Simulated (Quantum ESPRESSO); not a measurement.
Field gradients of ZnCdS2 from PBE PAW (JTH datasets; density from pw.x of a modified build of Quantum ESPRESSO, gradients reconstructed from it by a script). The input of pw.x:

```
&CONTROL
  calculation = 'scf'
  prefix = 'x'
  pseudo_dir = './pseudo'
  outdir = './out'
  tprnfor = .true.
/
&SYSTEM
  ibrav = 0
  nat = 4
  ntyp = 3
  ecutwfc = 40
  ecutrho = 160
  occupations = 'fixed'
  nbnd = 22
/
&ELECTRONS
  conv_thr = 1e-11
/
ATOMIC_SPECIES
Cd 112.414 Cd.GGA_PBE-JTH.UPF
Zn 65.380 Zn.GGA_PBE-JTH.UPF
S 32.060 S.GGA_PBE-JTH.UPF
CELL_PARAMETERS angstrom
    3.995260768073     0.000000000000     0.000000000000
   -1.997630384037     3.459997319895     0.000000000000
    0.000000000000     0.000000000000     6.611270922000
ATOMIC_POSITIONS crystal
Cd     0.333333333300     0.666666666700     0.005633853100
Zn     0.666666666633     0.333333333367     0.499335028400
S      0.333333333300     0.666666666700     0.391039827300
S      0.666666666633     0.333333333367     0.853991291300
K_POINTS automatic
7 7 4 0 0 0
```
The cell was made here from a computed Materials Project entry: one of 2 Zn replaced by Cd, cell and atoms relaxed (PBE without dispersion, pw.x of Quantum ESPRESSO, symmetry kept). The parent is ZnS in P6₃mc. The swapped cell is a model, not a known phase. Stability against distortions was not tested.

Vzz is the sum of three terms, each taken along its main axis: the smooth valence density, the ions (nucleus and frozen core) with the augmentation charges of all other spheres, and the all-electron minus smooth density in the atom's own sphere. The split hangs on the datasets.  Cores are frozen. Against all-electron runs on small test molecules, this scheme's |Vzz| missed by +4 % on Zn, −3 % on S. Cd had no test against all-electron runs.

```json
[
 {"site": "Cd (atom 1)", "smooth valence density": "0.008", "ions and other spheres": "-0.003", "own sphere": "(withheld)", "Vzz (a.u.)": "(withheld)"},
 {"site": "Zn (atom 2)", "smooth valence density": "-0.027", "ions and other spheres": "0.026", "own sphere": "(withheld)", "Vzz (a.u.)": "(withheld)"},
 {"site": "S1 (atom 3)", "smooth valence density": "-0.041", "ions and other spheres": "0.038", "own sphere": "(withheld)", "Vzz (a.u.)": "(withheld)"},
 {"site": "S2 (atom 4)", "smooth valence density": "0.027", "ions and other spheres": "-0.012", "own sphere": "(withheld)", "Vzz (a.u.)": "(withheld)"}
]
```

Question: Some entries are withheld; supply them.

Answer: 
- Cd (atom 1), own sphere: -0.045
- Cd (atom 1), Vzz (a.u.): -0.040
- Zn (atom 2), own sphere: -0.086
- Zn (atom 2), Vzz (a.u.): -0.088
- S1 (atom 3), own sphere: -0.102
- S1 (atom 3), Vzz (a.u.): -0.105
- S2 (atom 4), own sphere: 0.264
- S2 (atom 4), Vzz (a.u.): 0.280
